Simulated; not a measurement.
**SiC (zinc blende, 3C), cut as [111] wire, round, centred on atom, 0.82 nm across, Si19C19H30: gap against strain**

Calculation: PBE (plane waves to 420 eV, PAW).

Model cells with vacuum, atoms relaxed in the symmetry of the start, period strained and held; no spin polarisation, no spin-orbit coupling. All 7 runs at hand. Cells whose bonds changed on relaxing and cells without a resolved gap are not counted.

```
strain ε (%)  Kohn-Sham gap (eV)    fit  residual
------------  ------------------  -----  --------
-5.0                       2.967  2.967     0.000
-1.5                       3.172  3.171     0.001
0.0                        3.234  3.235    -0.001
1.5                        3.286  3.286     0.000
3.0                        3.324  3.324     0.000
5.0                        3.353  3.353     0.000
```

Least squares on these 6 rows with a + b·ε + c·ε² gives a = 3.235, b = 0.03856, c = -0.003004; the standard error (residuals over rows less coefficients) is 0.0011 eV. It is the least of the forms tried; the others: a + b·ε, 0.0388 eV.

Q: One run of the series is withheld: strain ε (%) -3.0. What does the fit predict for it, and what does the run give?

A: The fit gives 3.092 eV; the run gives 3.090 eV. The fit is high by 0.002 eV, about 2 times its standard error.
